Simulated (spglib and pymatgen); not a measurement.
# Yb₃Zn₁₁ in Immm

Space group Immm (No. 71); a = 4.3771 Å, b = 8.9173 Å, c = 13.1009 Å, α = 90.00°, β = 90.00°, γ = 90.00°

| atom | site | symmetry | x | y | z |
|---|---|---|---|---|---|
| Yb | 2a | mmm | 0.0000 | 0.0000 | 0.0000 |
| Yb | 4i | mm2 | 0.0000 | 0.0000 | 0.2956 |
| Zn | 2d | mmm | 0.0000 | 0.5000 | 0.0000 |
| Zn | 4h | m2m | 0.0000 | 0.1846 | 0.5000 |
| Zn | 8l | m.. | 0.0000 | 0.3570 | 0.3371 |
| Zn | 8l | m.. | 0.0000 | 0.2883 | 0.1341 |

Task: Decompose the zone-centre vibrations into irreducible representations and say which are IR or Raman active.

Result: Point group mmm, 14 atoms in the primitive cell, 42 modes. Γ = 6Ag + 3B1g + 3B2g + 6B3g + 2Au + 8B1u + 8B2u + 6B3u. Acoustic: B1u + B2u + B3u. IR active: 7B1u + 7B2u + 5B3u. Raman active: 6Ag + 3B1g + 3B2g + 6B3g. Silent: 2Au. (Labels as in phonopy's character tables, standard setting.)

The structure is the DFT-relaxed one (GGA, GGA+U or r2SCAN) of Materials Project entry mp-1104142. (spglib and pymatgen; tolerance 0.01 Å.)
